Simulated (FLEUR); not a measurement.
Input and output of a self-consistent single point for SiRu (Pm-3m, 2 atoms in the cell) (FLEUR).

Level of theory: FLEUR with PBEsol, all-electron FLAPW (FLEUR), scalar-relativistic valence.

```xyz
2
Lattice="2.9161 0.0000 0.0000 0.0000 2.9161 0.0000 0.0000 0.0000 2.9161" Properties=species:S:1:pos:R:3 pbc="T T T"
Si     1.4581     1.4581     1.4581
Ru     0.0000     0.0000     0.0000
```

Reference input (self-consistent single point, DFT, LDA (Perdew-Zunger), all-electron FLAPW (FLEUR), scalar-relativistic valence): Kmax = 4.5 1/bohr; GmaxXC = 18 1/bohr; xcFunctional = pz; jspins = 1; l_soc = F; mode = hist; fermiSmearingEnergy = 0.00367493 Htr; mesh (inpgen div1-3) = 8 8 8; inpgen gamma flag = true; Gmax = 18 1/bohr; numbands = 0; maxIterBroyd = 99. This run's input differs from it in these lines:

```diff
@@ -14,3 +14,3 @@
 &comp jspins=1 /
-&exco xctyp='pz' /
+&exco xctyp='PBEs' /
 &kpt div1=8 div2=8 div3=8 gamma=t /
@@ -27,3 +27,3 @@
       <coreElectrons ctail="T" frcor="F" kcrel="0" coretail_lmax="0"/>
-      <xcFunctional name="pz" relativisticCorrections="F"/>
+      <xcFunctional name="PBEs" relativisticCorrections="F"/>
       <magnetism jspins="1"/>
```

The program printed (abridged):

```
 Iteration:     1   Distance:      17.34954365 me/bohr^3
 Iteration:     2   Distance:      14.55230050 me/bohr^3
 Iteration:     3   Distance:       6.72308173 me/bohr^3
 Iteration:     4   Distance:       3.89320277 me/bohr^3
 Iteration:     5   Distance:       1.61299876 me/bohr^3
   [... 6 lines left out ...]
 Iteration:    12   Distance:       0.00080156 me/bohr^3
 Iteration:    13   Distance:       0.00020759 me/bohr^3
 Iteration:    14   Distance:       0.00002592 me/bohr^3
 Iteration:    15   Distance:       0.00000316 me/bohr^3
 Run finished successfully
 Stop message:
   Structural relaxation: Done

[file out, last iteration]
             iter=     16
[...]
          total density-effective poten   -7.8486741010E+03
          total charge density-energy d   -1.5201366229E+02
 Updated energy parameters for spin:           1
[...]
 fermi energy and band-weighting factors:

[...]
FERMIE:
          first approx. to ef    (T=0)  :   0.572487 htr   (energy of the highest occ. eigenvalue)
          number of occ. states  (T=0)  :        313
          first approx. to seigv (T=0)  :  -1.327009 htr
          sum of weights of occ. states :   9.000000
          sum of semicore charge        :   0.000000 e
FERHIS:  Fermi-Energy by histogram:
          bandgap                     :   0.000000 htr
   [... lines left out ...]
          charge neutrality (T=0)     :   0.000000    (zero if the highest occ. eigenvalue is "entirely" occupied)
     EF_NEWTON:  Adjust Fermi-Energy by Newton-Method.
 Direct bandgap for spin            1 :    1.2800482693208659E-002  Htr
 ---->    free energy=                     -4819.1372795433 htr
   [... lines left out ...]
      extrapolation for T->0
 ---->    total electron energy=           -4819.1371429430 htr
 ***** TOTAL FORCES ON ATOMS *****
 TOTAL FORCE FOR ATOM TYPE=  1  X=  2.755   Y=  2.755   Z=  2.755
                       FX_TOT= 0.000000 FY_TOT= 0.000000 FZ_TOT= 0.000000
 TOTAL FORCE FOR ATOM TYPE=  2  X=  0.000   Y=  0.000   Z=  0.000
                       FX_TOT= 0.000000 FY_TOT= 0.000000 FZ_TOT= 0.000000
 Structural relaxation: Done
```

The run converged in 15 iterations. FLEUR gives forces in its relaxation mode, with a further iteration, so its stop message speaks of a relaxation. 

The starting cell comes from a database of computed structures (which also holds hypothetical and non-ambient phases and stackings), without a prior relaxation at this level. Spin polarisation is off. Values depend on the basis (sphere radii, cutoffs, local orbitals), which need not be converged. The log's line on a gap gives a spacing of levels on this mesh, which the program prints for metals too.

Cost on one core of a shared machine: roughly 40 s.
